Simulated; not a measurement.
# Lattice dynamics of Na2H2SO (built on the sites of a database entry of NaHO), part 2 of 3

Wanted: phonon frequencies of Na2H2SO (built on the sites of a database entry of NaHO) and what follows from them.

DFT PBEsol, scalar-relativistic, plane waves, PAW.

So far. Step 4 (Tight relaxation): The largest force component left is 0.14 meV/Å and the pressure is 0.000 GPa, within the tolerances set. The cell now holds 14.20 Å³/atom. The relaxed cell has a, b, c = 3.773, 3.814, 11.841 Å (conventional setting).

The structure was built from a prototype and need not be the compound's stable phase.

## (5) Modes at Γ

The zone centre comes first: it holds the modes that light can see, as far as symmetry allows. The response to a homogeneous field gives the Born charges and the dielectric tensor.

File input.yaml:

```yaml
crystal:
  lattice:
    - [1.9071828163, -5.9202682505, 0.0]
    - [1.9071828163, 5.9202682505, 0.0]
    - [0.0, 0.0, 3.772592245]
  atoms:
    - { symbol: Na, position: [0.3198702215, 0.6801297785, 0.25] }
    - { symbol: Na, position: [0.6317228143, 0.3682771857, 0.75] }
    - { symbol: H, position: [0.0493096067, 0.9506903933, 0.25] }
    - { symbol: H, position: [0.9909204428, 0.0090795572, 0.75] }
    - { symbol: S, position: [0.8764542679, 0.1235457321, 0.75] }
    - { symbol: O, position: [0.1317226467, 0.8682773533, 0.25] }
kpoints:
  mp_grid: { grid: [6, 6, 6] }
hamiltonian:
  xc: pbesol
scf:
  occupations: { method: fixed }
output:
  eigenvalues: true
phonons:
  method: dfpt
  dielectric: true
  rigid_motions: translations
```

The run is started by

```bash
$ dft run input.yaml --threads 8 --pin off --max-ram 14336MiB --backend cpu --events-out ev --progress --plain --runs-dir out
```

Numbers of over 12 decimals in the logs are rounded to 6 here.

The log of the run:

```text
[...]
Crystal: 6 atoms, lattice volume = 85.193 Å³
Basis set: ecut = 420 eV, 1673 PW (Γ), exchange–correlation on 90×90×60 points (8 copies of the dense FFT grid, shifted against one another)
Bands: 22, of which v1, the nominal top of the filled ones, is band 16 counted from 1 (15 counted from 0)
Symmetry: 4 space group operations
k-points: 112 of 216 (irreducible under 1 space group operation, time reversal used)
[...]
SCF iter   1: F=—  HF=-4431.927284 eV  |F-HF|=—  |Δ(HF+E_count)|=         —  Δρ=8.36e-3  dr2=5.37e-2  ethr=1.77e-3  ⟨swp⟩=5.0  Hψ=10250  notcnv=0  defer=441
[...]
SCF iter  10: F=-4431.911933 eV  HF=-4431.911933 eV  |F-HF|=8.19e-12  |Δ(HF+E_count)|=  2.30e-10  Δρ=1.28e-7  dr2=1.59e-11  ethr=1.00e-12  ⟨swp⟩=11.8  Hψ=15044  notcnv=0
SCF 1 converged in 10 iterations: F = -4431.911933 eV  dr2 = 1.59e-11
[...]
NSCF: frozen V_eff on 2 k-points
DFPT response loops at Γ: preconditioner auto → Resta (q_TF=auto, 2.317 Å⁻¹)  ε∞=5.2 (no band partly filled); β = 1.00, the filter's whole step (`scf.mixing.beta` (0.50) is not read by the response loops at its default; to damp them type it under 1.00, their step now; it binds the ground state too); Broyden in place of MSR1
── the response to a field inside a basis, on 8×8×8 k-points: an SCF that follows is theirs, and a resumed run solves both again ──
Bands: 17, of which v1, the nominal top of the filled ones, is band 16 counted from 1 (15 counted from 0)
k-points: 80 of 512 (time reversal used)
[...]
Eigensolver: Dense (80 Hₖ)
SCF iter   1: F=—  HF=-4431.911776 eV  |F-HF|=—  |Δ(HF+E_count)|=         —  Δρ=3.15e-4  dr2=1.67e-5  ethr=1.00e-1
[...]
SCF iter   4: F=-4431.911780 eV  HF=-4431.911780 eV  |F-HF|=3.36e-9  |Δ(HF+E_count)|=   3.24e-7  Δρ=2.92e-6  dr2=8.24e-9  ethr=2.21e-9
SCF 1 converged in 4 iterations: F = -4431.911780 eV  dr2 = 8.24e-9
[...]
WARN: field response: ε∞ stands inside a basis, on 8×8×8 points; the force constants stand on the 6×6×6 k-mesh, whose period is 12.77 times the interband length at k = (0.0000, 0.0000, 0.0000), direct gap 2.284 eV, under 14: take them and everything formed from them as unconverged, and compare with a denser kpoints.mp_grid
SCF converged after 10 iterations
Free energy (F): -4431.911933 eV
[...]
Internal energy: -4431.911933 eV  (E = F + TS)
E sigma→0 (E₀):  -4431.911933 eV
Fermi energy:    2.358688 eV
[...]
--- Band table (eV; the first three rows and the last of 112) ---
  k-point 0: bands = [... 12 lower, 1.1106, 1.2103, 2.0940, 2.2816, 4.5656, 6.7394, 9.1264, 10.3273, ... 2 higher]
  k-point 1: bands = [... 12 lower, 0.8379, 1.2211, 1.5123, 2.1353, 5.1489, 7.2315, 9.6036, 9.9963, ... 2 higher]
  k-point 2: bands = [... 12 lower, 0.3243, 0.5046, 1.2425, 2.2213, 6.2374, 7.7480, 9.1189, 9.5982, ... 2 higher]
  k-point 111: bands = [... 12 lower, 0.2601, 0.7480, 1.2529, 2.2643, 6.4989, 7.0325, 8.8833, 9.8145, ... 2 higher]
--- Phonons (Γ-DFPT): 18 representative perturbations + reference, on 112 of 216 k-points (Σ response iterations 64) ---
  k mesh reduced under 1 symmetry operation, with k and −k counted as one. Each operation leaves every solved perturbation unchanged. A smaller set is not considered because the run solves the response to a homogeneous field
  ASR residual: 1.511e-3 → 0.000e0 eV/Å²; symmetrization residual: 1.120e-6 eV/Å²
  ASR residual per site (eV/Å²): 1.51e-3 4.35e-4 2.50e-5 1.96e-5 1.08e-4 9.32e-4
  Γ frequencies (cm⁻¹): -416.48 -93.37 -59.68 -54.31 0.00 0.00 0.00 76.85 138.70 204.24 230.98 231.51 300.42 344.48 578.58 701.63 2565.87 3627.97
  ε∞ (high-frequency dielectric tensor):
        2.888767    -0.000000    -0.000000
       -0.000000     2.802001     0.000000
       -0.000000     0.000000     3.116954
  softest optical mode at Γ: -416.48 cm⁻¹; the repairs (sum rule, projections) moved no ω² at Γ by more than (4.83 cm⁻¹)²
  Born effective charges Z* (e; rows j = field, columns β = displacement):
    site 0:
         1.05846    0.00000    0.00000
         0.00000    0.96308    0.00000
        -0.00000    0.00000    1.04001
    site 1:
         1.12360    0.00000    0.00000
        -0.00000    1.30709    0.00000
        -0.00000    0.00000    1.02658
    site 2:
         0.14816   -0.00000   -0.00000
        -0.00000    0.22240    0.00000
        -0.00000    0.00000    0.48719
    site 3:
         0.04653   -0.00000   -0.00000
        -0.00000    0.20664    0.00000
        -0.00000    0.00000    0.29305
    site 4:
        -1.12875    0.00000    0.00000
         0.00000   -1.11329   -0.00000
         0.00000   -0.00000   -1.25036
    site 5:
        -1.24800    0.00000   -0.00000
         0.00000   -1.58591   -0.00000
         0.00000   -0.00000   -1.59646
  Z* charge neutrality: 4.423e-3 e pre-enforcement
  solved inside a basis spanned on kpoints, on 8×8×8 k-points, its susceptibility summed on 10×10×10: ε∞ is read to err by 7.6e-3, Z* by 1.1e-2 e (field_mesh: kpoints solves on kpoints); Z* is corrected for what the basis lacks
  optical modes at Γ without the LO–TO term, one row a degenerate level:
      ω (cm⁻¹)  modes    IR ((D/Å)²/amu)
       -416.48      1             7.0877
        -93.37      1             0.0387
        -59.68      1             3.3442
        -54.31      1             3.4528
         76.85      1             0.0228
        138.70      1             2.1296
        204.24      1             0.0413
        230.98      1             1.8760
        231.51      1             1.5540
        300.42      1             3.5875
        344.48      1             0.0757
        578.58      1             0.6628
        701.63      1             2.3326
       2565.87      1             1.2577
       3627.97      1             2.2573
  optical modes at Γ + LO–TO along q̂ = [1.0000, 0.0000, 0.0000]:
      ω (cm⁻¹)  modes    IR ((D/Å)²/amu)
       -416.48      1             7.0877
        -93.10      1             0.0009
        -59.68      1             3.3442
         76.85      1             0.0228
[...]
optical modes at Γ + LO–TO along q̂ = [0.0000, 1.0000, 0.0000]:
      ω (cm⁻¹)  modes    IR ((D/Å)²/amu)
[...]
optical modes at Γ + LO–TO along q̂ = [0.0000, 0.0000, 1.0000]:
      ω (cm⁻¹)  modes    IR ((D/Å)²/amu)
[...]
76.22      1             0.0063
        138.70      1             2.1296
        143.50      1             2.0770
        204.24      1             0.0413
        230.98      1             1.8760
        281.03      1             5.1104
        300.42      1             3.5875
        344.48      1             0.0757
        578.58      1             0.6628
        717.39      1             3.2970
       2565.87      1             1.2577
       3627.97      1             2.2573
```

Run time: 86 s. Hardware: 8 threads of Arm Neoverse V1, shared host; peak memory 1.1 GiB.

This step gave:

| Property | Result |
| --- | --- |
| sum-rule residual before enforcement | 0.001511 eV/Å² |
| miss of the charge sum rule | 0.004423 e |
| estimated error of the dielectric tensor | 0.007562 |
| estimated error of the Born charges | 0.01110 e |
| point group | mm2 |
| highest optical mode at the zone centre (no LO-TO term) | 3628 cm⁻¹ |
| lowest optical zone-centre mode | -416.5 cm⁻¹ |
| mean high-frequency dielectric constant | 2.936 |
| largest Born charge (third of the trace) | -1.477 e |
| top of the zone-centre spectrum with the field | 3631 cm⁻¹ |

Without the LO-TO term. Patterns of degenerate modes are one choice out of their space. The modes at Γ (shares of kinetic energy by element, %) (negative means imaginary):

```tsv
mode	frequency (cm⁻¹)	symmetry	Na %	H %	S %	O %
1	-416.5	B1	0	96	3	1
2	-93.4	B2	37	8	33	22
3	-59.7	B1	39	1	0	59
4	-54.3	B2	41	1	0	58
5	0.0	acoustic	48	2	33	17
6	0.0	acoustic	48	2	33	17
7	0.0	acoustic	48	2	33	17
8	76.8	B1	50	1	28	22
9	138.7	A1	60	1	39	0
10	204.2	A1	70	1	23	6
11	231.0	B2	68	0	31	0
12	231.5	B1	63	1	36	0
13	300.4	A1	22	5	2	72
14	344.5	B2	6	92	2	1
15	578.6	B2	1	97	0	2
16	701.6	B1	0	99	0	1
17	2565.9	A1	0	97	3	0
18	3628.0	A1	0	94	0	6
```

Displacements in mode 1 (-416.5 cm⁻¹), the largest set to 1:
```
Na1  0.00  0.00 -0.01
Na2  0.00  0.00  0.01
H3   0.00  0.00  0.49
H4   0.00  0.00  1.00
S5   0.00  0.00 -0.03
O6   0.00  0.00 -0.03
```

Displacements in mode 13 (300.4 cm⁻¹), the largest set to 1:
```
Na1  0.00 -0.44  0.00
Na2  0.00 -0.13  0.00
H3   0.00  1.00  0.00
H4   0.00 -0.13  0.00
S5   0.00 -0.11  0.00
O6   0.00  1.00  0.00
```

Optical modes at the zone centre, without and with the macroscopic field of the longitudinal modes; each column is sorted by frequency, so a row need not hold one and the same mode. Modes with and without the field, by row:

```tsv
rank among optical modes	no field (cm⁻¹)	q along (1, 0, 0) (cm⁻¹)	q along (0, 1, 0) (cm⁻¹)	q along (0, 0, 1) (cm⁻¹)
1	-416.5	-416.5	-416.5	-360.6
2	-93.4	-93.1	-93.4	-93.4
3	-59.7	-59.7	-59.7	-54.3
4	-54.3	76.8	-54.3	76.2
5	76.8	132.2	76.8	138.7
6	138.7	138.7	176.8	143.5
7	204.2	204.2	205.3	204.2
8	231	231.5	231	231
9	231.5	279	231.5	281
10	300.4	300.4	344.5	300.4
11	344.5	346.2	359.3	344.5
12	578.6	584.4	578.6	578.6
13	701.6	701.6	701.6	717.4
14	2566	2566	2568	2566
15	3628	3628	3631	3628
```

Born charge (rows field, columns displacement) (e), principal values of the symmetric part by kind of site:

```tsv
atom	atoms with these values	low	middle	high	mean
Na1	1	0.96	1.04	1.06	1.02
Na2	1	1.03	1.12	1.31	1.15
H3	1	0.15	0.22	0.49	0.29
H4	1	0.05	0.21	0.29	0.18
S5	1	-1.25	-1.13	-1.11	-1.16
O6	1	-1.60	-1.59	-1.25	-1.48
```

In full for Na2:

```
1.12 0.00 0.00
0.00 1.31 0.00
0.00 0.00 1.03
```

High-frequency dielectric tensor:

```
2.89 0.00 0.00
0.00 2.80 0.00
0.00 0.00 3.12
```

Transverse modes; imaginary modes are left out. Lines of the infrared spectrum (strongest = 100):

```tsv
position (cm⁻¹)	relative intensity
77	0.6
139	59
204	1.2
231	52
232	43
300	100
344	2.1
579	18
702	65
2566	35
3628	63
```

Before it was imposed, the acoustic sum rule was missed by 0.0015 eV/Å² and the charge sum rule by 0.0044 e. Small misses are needed for a sound result but don't prove that mesh and cutoff are converged. The lowest optical mode is imaginary, 416.5i cm⁻¹, so the energy falls along it.

The log warns of the k mesh: “the force constants stand on the 6×6×6 k-mesh, whose period is 12.77 times the interband length at k = (0.0000, 0.0000, 0.0000), direct gap 2.284 eV, under 14: take them and everything formed from them as unconverged”.

(Continued in part 3 of 3.)

[Logs are printed without paths, hosts, clocks, repeated set-up lines and the standing remarks that a program may print on its own settings, such as how far it seeks lower states.]

[Hosts, paths, dates, database ids (printed as entryN), source tags and the programs' standing remarks are cut or masked in the printed files.]
